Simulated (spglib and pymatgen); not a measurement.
The cell below is in an arbitrary setting: basis, origin, orientation and order of atoms are not standard.

```
BaHIO
1.0
    0.00000    -4.55922     0.00000
    0.00000     4.55922   -11.22344
    8.13529     4.55922    11.22344
Ba H I O
4 4 4 4
Direct
  0.29908   0.91631   0.28396
  0.87988   0.37567   0.90540
  0.63700   0.75423   0.78396
  0.54196   0.53775   0.40540
  0.66016   0.75641   0.30494
  0.81912   0.33589   0.38442
  0.51880   0.53557   0.88442
  0.35984   0.95609   0.80494
  0.46299   0.29836   0.06582
  0.71597   0.99362   0.12354
  0.60053   0.93590   0.56582
  0.57843   0.35608   0.62354
  0.56704   0.74262   0.22561
  0.04332   0.48076   0.46375
  0.61192   0.54936   0.96375
  0.13564   0.81122   0.72561
```

### Question
What is the symmetry of this crystal? Give space group, standard cell and sites.

### Answer
Orthorhombic, point group mmm, Pearson symbol oP16; the primitive cell holds 16 atoms. Sites, in one of the equivalent choices of origin:

Space group Pnma (No. 62); a = 8.1353 Å, b = 4.5592 Å, c = 11.2234 Å, α = β = γ = 90.00°

```tsv
atom	site	symmetry	x	y	z
Ba	4c	.m.	0.1893	0.2500	0.9190
H	4c	.m.	0.2103	0.7500	0.0998
I	4c	.m.	0.4711	0.2500	0.1812
O	4c	.m.	0.1309	0.7500	0.0343
```

Structure: Materials Project mp-643384, relaxed with DFT. Worked out with spglib and pymatgen to 0.01 Å.
